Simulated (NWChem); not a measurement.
Two isomers of C3H6OSi, each optimised at B3LYP/6-31G* with NWChem. Flexible species stand in one conformer each, which need not be the lowest. Pople sets run with spherical d functions.

A: [SiH3]C1=COC1
B: CC1=CO[SiH2]1

**Question.** Which is lower in energy, by how much, and how do their other properties compare?

**Answer.** B is lower by 33.7 kcal/mol in electronic energy; with zero-point energies, B − A = -32.3 kcal/mol.
```tsv
	A	B
highest occupied level (eV)	-6.30	-6.05
orbital gap (eV)	6.33	5.91
dipole (D)	0.36	1.67
highest harmonic frequency (cm⁻¹)	3232	3175
zero-point energy (kcal/mol)	49.5	50.9
```
